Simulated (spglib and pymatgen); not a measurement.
## Ho₅Ni₂Sb: a form to analyse

```
Ho5Ni2Sb
1.0
   -3.78974     3.78974     6.58387
    3.78974    -3.78974     6.58387
    3.78974     3.78974    -6.58387
Ho Ni Sb
10 4 2
Direct
  0.52006   0.70776   0.50000
  0.47994   0.29224   0.50000
  0.70776   0.20776   0.18770
  0.29224   0.79224   0.81230
  0.20776   0.02006   0.50000
  0.79224   0.97994   0.50000
  0.02006   0.52006   0.81230
  0.97994   0.47994   0.18770
  0.00000   0.00000   0.00000
  0.50000   0.50000   0.00000
  0.36933   0.86933   0.23866
  0.63067   0.13067   0.76134
  0.86933   0.63067   0.50000
  0.13067   0.36933   0.50000
  0.75000   0.75000   0.00000
  0.25000   0.25000   0.00000
```

**Question.** What is the symmetry of this crystal? Give space group, standard cell and sites.

**Answer.** Tetragonal, point group 4/mmm, Pearson symbol tI32; the primitive cell holds 16 atoms. Sites, in one of the equivalent choices of origin:

Space group I4/mcm (No. 140); a = b = 7.5795 Å, c = 13.1677 Å, α = β = γ = 90.00°

```csv
atom,site,symmetry,x,y,z
Ho,16l,..m,0.1562,0.3438,0.1361
Ho,4c,4/m..,0.0000,0.0000,0.0000
Ni,8h,m.2m,0.3693,0.1307,0.0000
Sb,4a,422,0.0000,0.0000,0.2500
```

Coordinates from mp-10500 of the Materials Project (computed, not measured). By spglib and pymatgen, symprec 0.01 Å.
